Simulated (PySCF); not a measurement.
Vertical excitations of a molecule C2H4ClFSi2 from TDDFT-M06-2X/def2-SVPD run with PySCF, as energy in eV (oscillator strength): 4.82 (0.000), 5.79 (0.002), 5.80 (0.002), 7.44 (0.139), 7.57 (0.078), 7.73 (1.189), 7.92 (0.034), 7.97 (0.010), 8.03 (0.144), 8.20 (0.015). Lowest triplet (TDA): 4.50 eV. The structure is a stationary point at PBE-D3(BJ)/def2-SVP. Other conformers were not sampled.

Q: Pick the molecule that these values belong to.
(A) FC1=C[Si@H](Cl)[SiH2]1
(B) F[Si@@H](Cl)C#C[SiH3]
(C) F[SiH2]C#C[SiH2]Cl
(D) C#C[SiH2][Si@H](F)Cl

A: B, F[Si@@H](Cl)C#C[SiH3]
